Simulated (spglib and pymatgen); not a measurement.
```yaml
crystal:
  lattice:
    - [9.54150, 0.00000, 0.00000]
    - [-4.77075, 8.26318, 0.00000]
    - [0.00000, 0.00000, 6.37285]
  atoms:
    - { symbol: Ce, position: [0.00000, 0.38409, 0.75000] }
    - { symbol: Ce, position: [0.00000, 0.61591, 0.25000] }
    - { symbol: Ce, position: [0.61591, 0.00000, 0.25000] }
    - { symbol: Ce, position: [0.38409, 0.00000, 0.75000] }
    - { symbol: Ce, position: [0.61591, 0.61591, 0.75000] }
    - { symbol: Ce, position: [0.38409, 0.38409, 0.25000] }
    - { symbol: Zr, position: [0.00000, 0.00000, 0.50000] }
    - { symbol: Zr, position: [0.00000, 0.00000, 0.00000] }
    - { symbol: Sb, position: [0.00000, 0.73843, 0.75000] }
    - { symbol: Sb, position: [0.00000, 0.26157, 0.25000] }
    - { symbol: Sb, position: [0.26157, 0.00000, 0.25000] }
    - { symbol: Sb, position: [0.73843, 0.00000, 0.75000] }
    - { symbol: Sb, position: [0.26157, 0.26157, 0.75000] }
    - { symbol: Sb, position: [0.73843, 0.73843, 0.25000] }
    - { symbol: Sb, position: [0.66667, 0.33333, 0.50000] }
    - { symbol: Sb, position: [0.33333, 0.66667, 0.50000] }
    - { symbol: Sb, position: [0.33333, 0.66667, 0.00000] }
    - { symbol: Sb, position: [0.66667, 0.33333, 0.00000] }
```

**Question.** Give it as an XYZ file.

**Answer.** 
```xyz
18
Lattice="9.5415 0.0000 0.0000 -4.7707 8.2632 0.0000 0.0000 0.0000 6.3728" Properties=species:S:1:pos:R:3 pbc="T T T"
Ce    -1.8324     3.1738     4.7796
Ce    -2.9384     5.0894     1.5932
Ce     5.8767     0.0000     1.5932
Ce     3.6648     0.0000     4.7796
Ce     2.9384     5.0894     4.7796
Ce     1.8324     3.1738     1.5932
Zr     0.0000     0.0000     3.1864
Zr     0.0000     0.0000     0.0000
Sb    -3.5229     6.1018     4.7796
Sb    -1.2479     2.1614     1.5932
Sb     2.4958     0.0000     1.5932
Sb     7.0457     0.0000     4.7796
Sb     1.2479     2.1614     4.7796
Sb     3.5229     6.1018     1.5932
Sb     4.7707     2.7544     3.1864
Sb     0.0000     5.5088     3.1864
Sb     0.0000     5.5088     0.0000
Sb     4.7707     2.7544     0.0000
```

Structure: Materials Project mp-1213800, relaxed with DFT. (spglib and pymatgen; tolerance 0.01 Å.)
